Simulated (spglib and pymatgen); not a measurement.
# Zn9Fe4 structure problem

Zn9Fe4: cubic, a = 8.8858 Å, b = 8.8858 Å, c = 8.8858 Å, α = 90.00°, β = 90.00°, γ = 90.00°.

Task: Give the spacings of the planes (323) and (1 1 -2) and the angle between them.

Result: d(323) = 1.894 Å, d(1 1 -2) = 3.628 Å, angle between normals 95.0°; both lie in the zone [-7 9 1].

Task: Give the spacings of the planes (112) and (2 2 -1) and the angle between them.

Result: d(112) = 3.628 Å, d(2 2 -1) = 2.962 Å, angle between normals 74.2°; both lie in the zone [-1 1 0].

Task: Give the spacings of the planes (0 -1 1) and (-1 3 3) and the angle between them.

Result: d(0 -1 1) = 6.283 Å, d(-1 3 3) = 2.039 Å, angle between normals 90.0°; both lie in the zone [-6 -1 -1].

Structure: Materials Project mp-1207450, relaxed with DFT. Analysis: spglib and pymatgen, 0.01 Å.
